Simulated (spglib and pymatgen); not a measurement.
Space group P6₃/mmc (No. 194); a = 3.7867 Å, b = 3.7867 Å, c = 12.6823 Å, α = 90.00°, β = 90.00°, γ = 120.00°

| atom | site | symmetry | x | y | z |
|---|---|---|---|---|---|
| Hf | 4f | 3m. | 0.3333 | 0.6667 | 0.1169 |
| As | 2d | -6m2 | 0.6667 | 0.3333 | 0.2500 |
| As | 2a | -3m. | 0.0000 | 0.0000 | 0.0000 |

**Question.** What layers does a cut along (001) meet, and what is the surface unit cell?

**Answer.** Surface mesh 3.787 Å × 3.787 Å, angle 120.0°, area 12.42 Å². The stacking repeats (up to a lateral shift) every 12.682 Å. Layers (atoms within 0.1 Å grouped), per mesh:

| layer | height (Å) | atoms | gap to next (Å) |
|---|---|---|---|
| 1 | 0.00 | As | 1.69 |
| 2 | 1.69 | Hf | 1.48 |
| 3 | 3.17 | As | 1.48 |
| 4 | 4.65 | Hf | 1.69 |
| 5 | 6.34 | As | 1.69 |
| 6 | 8.03 | Hf | 1.48 |
| 7 | 9.51 | As | 1.48 |
| 8 | 10.99 | Hf | 1.69 |

Coordinates from mp-9954 of the Materials Project (computed, not measured). By spglib and pymatgen, symprec 0.01 Å.
